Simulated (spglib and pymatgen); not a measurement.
Space group Cmcm (No. 63); a = 4.330 Å, b = 15.660 Å, c = 17.638 Å, α = β = γ = 90.00°

```json
[
 {"atom": "Cs", "site": "4c", "symmetry": "m2m", "x": "0.0000", "y": "0.4383", "z": "0.2500"},
 {"atom": "Tb", "site": "8f", "symmetry": "m..", "x": "0.0000", "y": "0.6928", "z": "0.0951"},
 {"atom": "Ag", "site": "4c", "symmetry": "m2m", "x": "0.0000", "y": "0.1564", "z": "0.2500"},
 {"atom": "Ag", "site": "8f", "symmetry": "m..", "x": "0.0000", "y": "0.0829", "z": "0.5417"},
 {"atom": "Se", "site": "8f", "symmetry": "m..", "x": "0.0000", "y": "0.0693", "z": "0.1158"},
 {"atom": "Se", "site": "4c", "symmetry": "m2m", "x": "0.0000", "y": "0.2474", "z": "0.7500"},
 {"atom": "Se", "site": "8f", "symmetry": "m..", "x": "0.0000", "y": "0.3184", "z": "0.0696"}
]
```

Q: Which reflections appear in the electron diffraction pattern down [112]?

A: one of each Friedel pair, out to 0.56 1/Å (kinematic intensities, thin crystal, no double diffraction; above 0.5 % of the strongest):

| hkl | g (1/Å) | d (Å) | I (%) |
|---|---|---|---|
| 0 2 -1 | 0.140 | 7.156 | 8.9 |
| 1 -1 0 | 0.240 | 4.173 | 8.2 |
| 0 4 -2 | 0.279 | 3.578 | 10 |
| 1 -3 1 | 0.305 | 3.275 | 91 |
| 1 3 -2 | 0.321 | 3.117 | 97 |
| 1 -5 2 | 0.410 | 2.439 | 100 |
| 0 6 -3 | 0.419 | 2.385 | 61 |
| 1 5 -3 | 0.429 | 2.330 | 2.4 |
| 2 -2 0 | 0.479 | 2.087 | 6.3 |
| 2 -4 1 | 0.531 | 1.884 | 18 |
| 1 -7 3 | 0.531 | 1.883 | 9.3 |
| 1 7 -4 | 0.552 | 1.812 | 6.8 |
| 2 4 -3 | 0.555 | 1.803 | 3.0 |
| 0 8 -4 | 0.559 | 1.789 | 22 |

Coordinates from mp-542164 of the Materials Project (computed, not measured). (spglib and pymatgen; tolerance 0.01 Å.)
